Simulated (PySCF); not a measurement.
Gas-phase reaction: SiF₄ + 3 SiH + SiH₂F = 5 SiHF

Method: PySCF energies (xtb for GFN2) plus ideal-gas RRHO corrections (1 bar). † marks an energy on the PBE0/def2-TZVP geometry and frequencies; other levels use their own. Open shells (unrestricted): SiH (multiplicity 2, electronic degeneracy 4), SiH₂F (multiplicity 2); the rest are closed-shell singlets. GFN2 has no spin-polarisation term. Spin-orbit splitting is ignored; it lowers the true energy and changes the entropy of SiH. SiH₂F, SiHF: computed as isolated molecules; such fragments, hydroxides, amides, oligomers or adducts are transient or little studied in the gas. The harmonic model lacks anharmonicity and excited electronic states, which grow with temperature; levels with a mode under 35 cm⁻¹ are left out.

ΔH° and ΔS° at 298 K: BLYP/def2-TZVP† -143 kJ, 66 J/K; GFN2-xTB -364 kJ, 54 J/K; HF/def2-TZVP† 106 kJ, 66 J/K.

With the heat capacities included, give log10 K (1 bar) at 500, 800, 1000, 1200, 2000 K from BLYP/def2-TZVP†, GFN2-xTB, HF/def2-TZVP†.


| T (K) | BLYP/def2-TZVP† | GFN2-xTB | HF/def2-TZVP† |
|---|---|---|---|
| 500 | 18.3 | 40.7 | -7.7 |
| 800 | 12.5 | 26.2 | -3.7 |
| 1000 | 10.6 | 21.4 | -2.4 |
| 1200 | 9.2 | 18.1 | -1.6 |
| 2000 | 6.5 | 11.5 | 0.0 |
